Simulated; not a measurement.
CH+, closed-shell singlet (lowest of 2S+1 = 1, 3, 5 at CCSD(T)/def2-TZVPP on PBE0 minima; our sources give no spin for the ground state, which may be another), most abundant isotopes (1.0078 and 12.0000 u). Constants from fifth-degree fits in 1/R to seven points on the lowest solution found; no spin–orbit coupling, no relativity up to Kr; ω_e x_e and α_e move by some per cent with the fit.

Cores are frozen in the correlated methods. CBS: X⁻³ extrapolation of the correlation energy, Hartree–Fock from the larger set.

Run with Gaussian orbitals. Each number belongs to the level named beside it.

| level | r_e (Å) | ω_e (cm⁻¹) | ω_e x_e (cm⁻¹) | α_e (cm⁻¹) |
|---|---|---|---|---|
| PBE/def2-TZVPP | 1.1537 | 2677.9 | 53.9 | 0.487 |
| CCSD(T)/CBS(aug-cc-pVQZ, aug-cc-pV5Z) | 1.1291 | 2858.2 | 59.6 | 0.496 |

Derive the rotational constants, the centrifugal constant, the fundamental, the zero-point energy and the force constant.


μ = 0.92974 u.
- PBE/def2-TZVPP: B_e = 16.8576/(μ r_e²) = 13.622 cm⁻¹; B₀ = B_e − α_e/2 = 13.379 cm⁻¹; D = 4B_e³/ω_e² = 1.41e-03 cm⁻¹; fundamental ω_e − 2ω_e x_e = 2570 cm⁻¹; zero-point energy ω_e/2 − ω_e x_e/4 = 1325 cm⁻¹; k = μ(2πcω_e)² = 393 N/m; the line J = 1 ← 0 at 2B₀ = 802.2 GHz
- CCSD(T)/CBS(aug-cc-pVQZ, aug-cc-pV5Z): B_e = 16.8576/(μ r_e²) = 14.223 cm⁻¹; B₀ = B_e − α_e/2 = 13.975 cm⁻¹; D = 4B_e³/ω_e² = 1.41e-03 cm⁻¹; fundamental ω_e − 2ω_e x_e = 2739 cm⁻¹; zero-point energy ω_e/2 − ω_e x_e/4 = 1414 cm⁻¹; k = μ(2πcω_e)² = 447 N/m; the line J = 1 ← 0 at 2B₀ = 837.9 GHz

Doubts at one or more of the structures used: a restricted determinant that unrestricted orbitals would lower (CCSD(T)/CBS(aug-cc-pVQZ, aug-cc-pV5Z)).
